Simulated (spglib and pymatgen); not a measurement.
## CdAg in Amm2

Space group Amm2 (No. 38); a = 4.7595 Å, b = 2.9508 Å, c = 5.4004 Å, α = 90.00°, β = 90.00°, γ = 90.00°

| atom | site | symmetry | x | y | z |
|---|---|---|---|---|---|
| Cd | 2b | mm2 | 0.5000 | 0.5000 | 0.1606 |
| Ag | 2a | mm2 | 0.0000 | 0.0000 | 0.3394 |

Q: What layers does a cut along (100) meet, and what is the surface unit cell?

A: Surface mesh 2.951 Å × 3.077 Å, angle 118.7°, area 7.97 Å². The stacking repeats (up to a lateral shift) every 4.760 Å. Layers (atoms within 0.1 Å grouped), per mesh:

```csv
layer,height (Å),atoms,gap to next (Å)
1,0.00,Cd,2.38
2,2.38,Ag,2.38
```

Structure: Materials Project mp-1226728, relaxed with DFT. By spglib and pymatgen, symprec 0.01 Å.
